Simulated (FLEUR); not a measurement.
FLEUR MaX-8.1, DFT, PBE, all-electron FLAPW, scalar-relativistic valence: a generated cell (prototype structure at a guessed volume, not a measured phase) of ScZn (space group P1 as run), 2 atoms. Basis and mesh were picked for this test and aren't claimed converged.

| Item | Value |
|---|---|
| cell | 3.44, 3.44, 3.44 Å; 90, 90, 90° |
| task | ground state |
| k mesh | 6×6×6 |
| jspins | 1 |
| itmax | 100 |
| minDistance | 0.0001 me/bohr^3 |
| fermiSmearingEnergy | 0.004 Hartree |
| k-points after symmetry | 112 |
| basis functions | 251 |
| bands | 18 |
| symmetry operations | 1 |
| Kmax (1/bohr) | 3.7 |

One run each.

All on 4 ranks. Base settings, kept where nothing else is said: imix = Anderson (default), alpha = 0.05 (default), maxIterBroyd = 15 (default), precondParam = 0 (default). The settings tried:
- imix = straight, alpha = 0.2
- imix = pPulay
- imix = Pulay
- imix = rPulay
- precondParam = 0.3
- maxIterBroyd = 99
- precondParam = 1.0
- the base settings
- precondParam = 0.5
- imix = aPulay
- alpha = 0.2
- precondParam = 0.7
- alpha = 0.1
- maxIterBroyd = 30
- alpha = 0.5
- maxIterBroyd = 3
- alpha = 0.3
- maxIterBroyd = 6
- alpha = 0.01
- alpha = 0.02
- precondParam = 1.5

Q: Which settings need the fewest iterations, which the most, and do any fail to converge?

A: Fewest iterations, with those close behind: alpha = 0.5 (10); alpha = 0.3 (12); alpha = 0.2 (13). Most among those that reach the base run's result: imix = straight, alpha = 0.2 (49). All converged.

| setting | iterations | end |
|---|---|---|
| alpha = 0.5 | 10 | converged |
| alpha = 0.3 | 12 | converged |
| alpha = 0.2 | 13 | converged |
| alpha = 0.1 | 15 | converged |
| precondParam = 0.3 | 15 | converged |
| precondParam = 0.5 | 15 | converged |
| precondParam = 0.7 | 15 | converged |
| precondParam = 1.0 | 15 | converged |
| imix = Pulay | 16 | converged |
| imix = rPulay | 16 | converged |
| maxIterBroyd = 30 | 16 | converged |
| maxIterBroyd = 99 | 16 | converged |
| the base settings | 17 | converged |
| precondParam = 1.5 | 18 | converged |
| alpha = 0.02 | 19 | converged |
| alpha = 0.01 | 20 | converged |
| maxIterBroyd = 6 | 20 | converged |
| imix = aPulay | 24 | converged |
| maxIterBroyd = 3 | 37 | converged |
| imix = pPulay | 39 | converged |
| imix = straight, alpha = 0.2 | 49 | converged |
